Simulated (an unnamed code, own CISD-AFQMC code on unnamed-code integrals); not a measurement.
H2NS, SMILES `[NH+]S` (lower singlet; H–N–S–H torsion 0°) (charge 1, multiplicity 1). This singlet lies 1.30 eV below the relaxed triplet at the level composite: frozen-core CCSD(T) with HF/cc-pVQZ and the correlation energy extrapolated as X^-3 from cc-pVTZ and cc-pVQZ, plus phaseless AFQMC minus CCSD(T) in cc-pVTZ // PBE0-D3(BJ)/def2-TZVP (unnamed code).

Z-matrix (Å, degrees):
```
N
H 1 1.0291
S 1 1.5085 2 119.38
H 3 1.3803 1 106.74 2 0.00
```
Charge +1, spin multiplicity 1.

Frozen-core correlation energies in cc-pVTZ at a geometry from PBE0-D3(BJ)/def2-TZVP, on an HF energy of -452.81028 Ha (<S^2> = 0.00, restricted and unstable towards unrestricted orbitals). Wave-function levels are from the unnamed code, the walk from an own CISD-AFQMC code on the unnamed code integrals (time step 0.005/Ha, trial state from CCSD amplitudes, largest double 0.15).

```csv
level,correlation energy (mHa)
MP2,-368.1
CCSD,-391.5
CCSD(T),-411.4
```

Task: What correlation energy does phaseless AFQMC give, and where does it lie among these levels?

Result: -412.7 ± 0.4 mHa (one standard error). AFQMC minus each level: MP2 -44.6 mHa, CCSD -21.1 mHa, CCSD(T) -1.3 mHa.
